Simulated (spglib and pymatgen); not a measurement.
Space group I-43d (No. 220); a = 9.721 Å, b = 9.721 Å, c = 9.721 Å, α = 90.00°, β = 90.00°, γ = 90.00°

```json
[
 {"atom": "La", "site": "16c", "symmetry": ".3.", "x": "0.0704", "y": "0.0704", "z": "0.0704"},
 {"atom": "Sb", "site": "12a", "symmetry": "-4..", "x": "0.0000", "y": "0.2500", "z": "0.3750"}
]
```

In the conventional cell, repeated periodically, the La atom at (0.0704, 0.0704, 0.0704) of the first cell is removed; no atom relaxes.

Which space group has the crystal after this change?

Trigonal, point group 3 (order 3, from 24), Pearson symbol hR27. Sites in one of the equivalent settings:

Space group R3, hexagonal axes (No. 146); a = b = 13.7469 Å, c = 16.8364 Å, α = β = 90.00°, γ = 120.00°

```tsv
atom	site	symmetry	x	y	z
La	9b	1	0.2864	0.2136	0.1432
La	9b	1	0.4531	0.0469	0.2265
La	3a	3.	0.0000	0.0000	0.3204
Sb	9b	1	0.4583	0.2917	0.2917
Sb	9b	1	0.0417	0.2083	0.2083
La	9b	1	0.2605	0.3802	0.3099
La	9b	1	0.1198	0.3802	0.0599
La	3a	3.	0.0000	0.0000	0.5704
La	3a	3.	0.0000	0.0000	0.8204
Sb	9b	1	0.1250	0.6250	0.1250
Sb	9b	1	0.3750	0.8750	0.3750
```

Coordinates from mp-1223 of the Materials Project (computed, not measured). Worked out with spglib and pymatgen to 0.01 Å.
